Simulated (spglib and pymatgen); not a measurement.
LuBi in Fm-3m

Space group Fm-3m (No. 225); a = b = c = 6.204 Å, α = β = γ = 90.00°

```tsv
atom	site	symmetry	x	y	z
Lu	4b	m-3m	0.5000	0.5000	0.5000
Bi	4a	m-3m	0.0000	0.0000	0.0000
```

Q: What layers does a cut along (001) meet, and what is the surface unit cell?

A: Surface mesh 4.387 Å × 4.387 Å, angle 90.0°, area 19.24 Å². The stacking repeats (up to a lateral shift) every 3.102 Å. Layers (atoms within 0.1 Å grouped), per mesh:

| layer | height (Å) | atoms | gap to next (Å) |
|---|---|---|---|
| 1 | 0.00 | Bi Lu | 3.10 |

Coordinates from mp-568059 of the Materials Project (computed, not measured). (spglib and pymatgen; tolerance 0.01 Å.)
